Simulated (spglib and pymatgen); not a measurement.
Simulated powder pattern, Co Kα, λ = 1.79026 Å (kinematic, ideal powder, no thermal factors, no anomalous dispersion; the 14 strongest lines at most, above 1 %, up to 2θ = 90°):

| 2θ (°) | I/Imax (%) |
|---|---|
| 30.22 | 17 |
| 30.35 | 17 |
| 37.29 | 39 |
| 38.65 | 100 |
| 38.86 | 99 |
| 39.64 | 47 |
| 39.85 | 18 |
| 55.55 | 41 |
| 56.38 | 31 |
| 62.92 | 15 |
| 62.99 | 13 |
| 69.56 | 18 |
| 71.14 | 24 |
| 71.55 | 22 |

Task: To which candidate does the pattern belong?
A. Y2MnCoO6, P2₁/c (No. 14), a = 5.2258 Å, b = 5.5721 Å, c = 9.0974 Å, α = γ = 90.00°, β = 124.75°
B. DyYMn2O6, P3 (No. 143), a = b = 6.2294 Å, c = 11.5724 Å, α = β = 90.00°, γ = 120.00°
C. Y2MnNiO6, P2₁/c (No. 14), a = 5.2799 Å, b = 5.5998 Å, c = 9.2064 Å, α = γ = 90.00°, β = 124.59°
D. BaYMn2O6, C2/m (No. 12), a = 7.9434 Å, b = 7.8013 Å, c = 7.8561 Å, α = γ = 90.00°, β = 90.52°

Result: C, Y2MnNiO6, P2₁/c (No. 14), a = 5.2799 Å, b = 5.5998 Å, c = 9.2064 Å, α = γ = 90.00°, β = 124.59°

Other candidates: DyYMn2O6, DFT-relaxed, Materials Project mp-1225181; BaYMn2O6, DFT-relaxed, Materials Project mp-555455; Y2MnCoO6, DFT-relaxed, Materials Project mp-1189894.

The structure is the DFT-relaxed one (GGA, GGA+U or r2SCAN) of Materials Project entry mp-19192. By spglib and pymatgen, symprec 0.01 Å.
